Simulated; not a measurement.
The slab is Si(100) surface of dimers buckled in the p(2x2) pattern, one row of 4 dimers, 5 layers, bottom layer H-capped and fixed; cell 7.7 x 15.3 Å; about 6 Å thick over its heavy atoms, 24 atoms held; the lower dihydride is canted and the layers over it are shifted sideways by a few tenths of an Å, alike in all states. Method: PBE-D3(BJ) (plane waves to 420 eV, PAW). Sampling: 2x1x1 k points. The slab states are spin-polarised. Results hold for this slab, coverage and mesh. Barriers come from a climbing-image nudged elastic band between relaxed ends, or a saddle search from its top (force threshold 0.05 eV/Å), without zero-point or thermal terms. The saddle order is not shown. The relaxed ends are local minima reached from one prepared geometry each.

Elementary step: H adatom hops along the dimer row, ending on another kind of site.

Start:

```
atom    x (Å)   y (Å)  z (Å)
------  -----  ------  -----
Si(5)   1.048   6.406  6.373
Si(28)  1.718   8.310  7.582
Si(29)  1.991  12.186  7.161
Si(30)  4.068   8.310  7.298
Si(31)  4.217  12.148  7.894
Si(32)  1.049  10.208  6.362
Si(33)  1.063  14.189  6.437
H(a0)   1.258   8.298  9.008
```

End:

| atom | x (Å) | y (Å) | z (Å) |
|---|---|---|---|
| Si(5) | 1.060 | 6.506 | 6.423 |
| Si(28) | 1.527 | 8.320 | 7.887 |
| Si(29) | 1.582 | 12.144 | 7.582 |
| Si(30) | 3.754 | 8.289 | 7.175 |
| Si(31) | 3.978 | 12.157 | 7.568 |
| Si(32) | 1.059 | 10.153 | 6.430 |
| Si(33) | 1.067 | 14.128 | 6.420 |
| H(a0) | 1.091 | 12.129 | 9.002 |

Problem. Give the geometry at the top of the path.

Solution. 
```
atom    x (Å)  y (Å)  z (Å)
------  -----  -----  -----
Si(5)    1.00   6.52   6.53
Si(28)   1.54   8.58   7.78
Si(29)   1.54  11.94   7.73
Si(30)   3.85   8.36   7.18
Si(31)   3.89  12.13   7.44
Si(32)   1.08  10.25   6.20
Si(33)   1.07  14.02   6.55
H(a0)    1.42  10.12   8.81
```
It lies 1.63 eV over the start.

The cell's magnetic moment is 1.0 μB at the start and 1.0 μB at the end.
